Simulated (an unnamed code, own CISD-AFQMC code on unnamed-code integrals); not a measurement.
H2GeO, SMILES `[OH][GeH]` (lower singlet; H–O–Ge–H torsion 0°) (charge 0, multiplicity 1). This singlet lies 1.85 eV below the relaxed triplet at the level frozen-core CCSD(T)/cc-pVTZ // B3LYP-D3(BJ)/def2-TZVP (unnamed code).

Z-matrix (Å, degrees):
```
O
H 1 0.9632
Ge 1 1.8008 2 115.07
H 3 1.6230 1 95.83 2 0.00
```
Charge 0, multiplicity 1.

Frozen-core correlation energies in cc-pVDZ at a geometry from B3LYP-D3(BJ)/def2-TZVP, on an HF energy of -2151.35448 Ha (<S^2> = 0.00). Wave-function levels are from the unnamed code, the walk from an own CISD-AFQMC code on the unnamed code integrals (time step 0.005/Ha, trial state from CCSD amplitudes, largest double 0.07).

```tsv
level	correlation energy (mHa)
MP2	-290.2
CCSD	-311.4
CCSD(T)	-319.9
CCSDT(Q)	-321.5
```

What correlation energy does phaseless AFQMC give, and where does it lie among these levels?

-321.3 ± 0.4 mHa (one standard error). AFQMC minus each level: MP2 -31.0 mHa, CCSD -9.8 mHa, CCSD(T) -1.3 mHa, CCSDT(Q) +0.2 mHa.
